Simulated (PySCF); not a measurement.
Gas-phase reaction: GeSe + 4 H = H2Se + GeH2

Method: PySCF energies (xtb for GFN2) plus ideal-gas RRHO corrections (1 bar). † marks an energy on the PBE0/def2-TZVP geometry and frequencies; other levels use their own. MP2 and CCSD(T) freeze the core. Open shells (unrestricted): H (multiplicity 2); the rest are closed-shell singlets. GFN2 has no spin-polarisation term. Ge, Se: all electrons, no relativistic terms. GeH2: computed as isolated molecules; such fragments, hydroxides, amides, oligomers or adducts are transient or little studied in the gas. MP2 isn't extrapolated to the basis-set limit; its ΔH°(298 K) is -627.1 kJ in def2-SVP and -663.1 kJ in def2-TZVPP. CCSD(T) isn't extrapolated to the basis-set limit; its ΔH°(298 K) is -690.6 kJ in def2-SVP and -727.0 kJ in def2-TZVPP. The harmonic model lacks anharmonicity and excited electronic states, which grow with temperature; levels with a mode under 35 cm⁻¹ are left out.

ΔH° and ΔS° at 298 K: BLYP/def2-TZVP† -712 kJ, -267 J/K; CCSD(T)/def2-SVP† -691 kJ, -267 J/K; GFN2-xTB -914 kJ, -267 J/K; M06-2X/def2-TZVP† -715 kJ, -267 J/K; MP2/def2-SVP† -627 kJ, -267 J/K.

**Question.** With the heat capacities included, give log10 K (1 bar) at 500, 1400, 1600, 1800, 2000 K from BLYP/def2-TZVP†, CCSD(T)/def2-SVP†, GFN2-xTB, M06-2X/def2-TZVP†, MP2/def2-SVP†.

**Answer.** 
```tsv
T (K)	BLYP/def2-TZVP†	CCSD(T)/def2-SVP†	GFN2-xTB	M06-2X/def2-TZVP†	MP2/def2-SVP†
500	60.1	57.9	81.2	60.5	51.3
1400	11.1	10.3	18.7	11.2	7.9
1600	7.6	6.9	14.3	7.7	4.8
1800	4.9	4.3	10.9	5.0	2.4
2000	2.7	2.1	8.1	2.8	0.5
```
